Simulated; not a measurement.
Eight cases of atomisation energy with Al to Br (electronic energies, kcal/mol), geometries: B3LYP-D3(BJ)/def2-TZVP. Functionals by the program in def2-TZVPD; columns hold the difference against the high level (AFQMC by cisd_afqmc): A = CCSD(T)/CBS(cc-pV(Q+d)Z,cc-pV(5+d)Z) + [CCSDT(Q) - CCSD(T)]/cc-pV(D+d)Z + core + X2C; B = CCSD(T)/CBS(cc-pV(Q+d)Z,cc-pV(5+d)Z) + [CCSDT(Q) - CCSD(T)]/cc-pV(Q+d)Z + [CCSDTQ - CCSDT(Q)]/cc-pV(D+d)Z + core + X2C; C = CCSD(T)/CBS(cc-pV(T+d)Z,cc-pV(Q+d)Z) + [CCSDT(Q) - CCSD(T)]/cc-pV(D+d)Z + core + X2C; D = CCSD(T)/CBS(cc-pV(T+d)Z,cc-pV(Q+d)Z) + [CCSDT(Q) - CCSD(T)]/cc-pV(T+d)Z + core + X2C; E = CCSD(T)/CBS(cc-pVQZ,cc-pV5Z) + [CCSDT(Q) - CCSD(T)]/cc-pVQZ + [CCSDTQ - CCSDT(Q)]/cc-pVDZ. The cases were drawn at random from those of this class that have a high level and all functionals, leaving out states under which another spin lies or may lie. Left out are anions, K, Ca, elements past Kr, ionisation of Li, Na and Mg, pi-pi* triplets of linear molecules and other triplets made from a closed-shell parent. Runs that doubt their state, and full CI more than 15 mEh from coupled cluster, are set aside; a case stays where another high level and all functionals remain. AFQMC serves as high level only in triple zeta or larger, with a steady walk, a bar under 0.8 kcal/mol and agreement with other high levels or trials where they ran; where none ran, an unstable determinant or (outside 3d species) a high T1 diagnostic also bars it, so strongly correlated cases are thinned. No case was kept or dropped by the size of a functional's miss. Each difference is the functional minus the high level; affinities count positive where energy is released, gaps as the second state minus the first. Open shells are spin-unrestricted; no spin-orbit coupling. Correlated methods leave the cores frozen (noble-gas shells, and filled d and f shells in the p block). Rows without X2C or -DK are non-relativistic. CBS(X,Y): correlation extrapolated as X^-3, Hartree-Fock from the larger set (Q,5: extrapolated as (X+1)exp(-9√X)). A bracket is a step between two methods taken in the basis named. The functionals are non-relativistic, so their misses hold any scalar relativity. Double hybrids freeze cores in their MP2 part. 'core' is core correlation in cc-pwCVTZ (1s frozen past Ne), 'X2C' scalar relativity in cc-pVTZ-DK, both at CCSD(T). For partners of very few electrons the exact lower level stands in for a higher one. The restricted determinant of C2HCl2F (FC=C(Cl)Cl, singlet) is unstable towards broken spin symmetry in at least one set run. The UHF reference of AsO (O=[As], doublet) is spin-contaminated (<S^2> up to 0.47 over the pure value in the sets run). The determinant of AsO (O=[As], doublet) is a saddle point of the SCF energy; a lower one exists, which strains HF and MP2.

| case | level | value |
|---|---|---|
| AsH3 (SMILES [AsH3]) | E | 218.6 |
| AlF (SMILES [F][Al]) | B | 163.2 |
| BPH3 (SMILES B[PH], doublet) | D | 328.3 |
| BNH2Cl2 (SMILES ClB(N)Cl) | A | 528.0 |
| CH3F3Si (trifluoro(methyl)silane, SMILES C[Si](F)(F)F) | C | 822.6 |
| BHCl (SMILES Cl[BH], doublet) | B | 189.3 |
| C2HCl2F (1,1-dichloro-2-fluoroethene, SMILES FC=C(Cl)Cl) | C | 525.2 |
| AsO (SMILES O=[As], doublet) | E | 114.5 |

### Question
Predict the difference of PBE, B2PLYP, PBE0 for each case and sum up.

### Answer

| case | PBE | B2PLYP | PBE0 |
|---|---|---|---|
| AsH3 (SMILES [AsH3]) | -0.2 | -2.5 | -3.3 |
| AlF (SMILES [F][Al]) | -0.8 | -2.6 | -7.2 |
| BPH3 (SMILES B[PH], doublet) | 5.3 | -1.2 | 2.2 |
| BNH2Cl2 (SMILES ClB(N)Cl) | 12.9 | -7.2 | 2.0 |
| CH3F3Si (trifluoro(methyl)silane, SMILES C[Si](F)(F)F) | -3.8 | -16.0 | -18.5 |
| BHCl (SMILES Cl[BH], doublet) | 7.6 | -0.2 | 4.9 |
| C2HCl2F (1,1-dichloro-2-fluoroethene, SMILES FC=C(Cl)Cl) | 26.8 | -9.5 | 5.8 |
| AsO (SMILES O=[As], doublet) | 13.4 | 2.8 | -4.6 |
PBE: mean +7.6, mean absolute 8.8, median absolute 6.5, largest +26.8; B2PLYP: mean -4.6, mean absolute 5.3, median absolute 2.7, largest -16.0; PBE0: mean -2.3, mean absolute 6.1, median absolute 4.7, largest -18.5 kcal/mol. PBE lies above in 5 and below in 3 of the eight.
